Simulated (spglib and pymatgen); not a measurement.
# Yb5Ge4: one structure

Space group Pnma (No. 62); a = 7.4962 Å, b = 15.5162 Å, c = 7.8675 Å, α = 90.00°, β = 90.00°, γ = 90.00°

```tsv
atom	site	symmetry	x	y	z
Yb	8d	1	0.1783	0.1223	0.6768
Yb	8d	1	0.0219	0.0975	0.1791
Yb	4c	.m.	0.3511	0.2500	0.0084
Ge	8d	1	0.1498	0.5382	0.4741
Ge	4c	.m.	0.0281	0.7500	0.1024
Ge	4c	.m.	0.2390	0.2500	0.3724
```

Primitive lattice vectors (Å):
```
 7.4962   0.0000   0.0000
 0.0000  15.5162   0.0000
 0.0000   0.0000   7.8675
```

Question: Compute the reciprocal basis b1, b2, b3 (a_i·b_j = 2π δ_ij).

Answer: rows in 1/Å:
```
0.8382  0.0000  0.0000
0.0000  0.4049  0.0000
0.0000  0.0000  0.7986
```

Zone volume 0.2711 Å⁻³.

Question: How many irreducible k-points remain of a Γ-centred 5×3×4 mesh, with time reversal?

Answer: 18 of 60.

Structure: Materials Project mp-21300, relaxed with DFT. Worked out with spglib and pymatgen to 0.01 Å.
